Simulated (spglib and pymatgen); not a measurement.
## Ba3CaRu2O9 in P6₃/mmc

Space group P6₃/mmc (No. 194); a = b = 5.974 Å, c = 14.917 Å, α = β = 90.00°, γ = 120.00°

```csv
atom,site,symmetry,x,y,z
Ba,4f,3m.,0.3333,0.6667,0.0994
Ba,2b,-6m2,0.0000,0.0000,0.2500
Ca,2a,-3m.,0.0000,0.0000,0.0000
Ru,4f,3m.,0.6667,0.3333,0.1573
O,12k,.m.,0.3522,0.1761,0.0906
O,6h,mm2,0.5160,0.0321,0.2500
```

All Ba atoms are moved by 0.15 Å along [001], the rest is kept.

Q: Which space group has the crystal after this change?

A: Hexagonal, point group 6mm (order 12, from 24), Pearson symbol hP30. Geometry alone; nothing is said of energy. Sites in one of the equivalent settings:

Space group P6₃mc (No. 186); a = 5.9743 Å, b = 5.9743 Å, c = 14.9174 Å, α = 90.00°, β = 90.00°, γ = 120.00°

```json
[
 {"atom": "Ba", "site": "2b", "symmetry": "3m.", "x": "0.3333", "y": "0.6667", "z": "0.4107"},
 {"atom": "Ba", "site": "2b", "symmetry": "3m.", "x": "0.3333", "y": "0.6667", "z": "0.1095"},
 {"atom": "Ba", "site": "2a", "symmetry": "3m.", "x": "0.0000", "y": "0.0000", "z": "0.2601"},
 {"atom": "Ca", "site": "2a", "symmetry": "3m.", "x": "0.0000", "y": "0.0000", "z": "0.0000"},
 {"atom": "Ru", "site": "2b", "symmetry": "3m.", "x": "0.6667", "y": "0.3333", "z": "0.3427"},
 {"atom": "Ru", "site": "2b", "symmetry": "3m.", "x": "0.6667", "y": "0.3333", "z": "0.1573"},
 {"atom": "O", "site": "6c", "symmetry": ".m.", "x": "0.3522", "y": "0.1761", "z": "0.4094"},
 {"atom": "O", "site": "6c", "symmetry": ".m.", "x": "0.3522", "y": "0.1761", "z": "0.0906"},
 {"atom": "O", "site": "6c", "symmetry": ".m.", "x": "0.5160", "y": "0.0321", "z": "0.2500"}
]
```

Structure: Materials Project mp-6443, relaxed with DFT. Worked out with spglib and pymatgen to 0.01 Å.
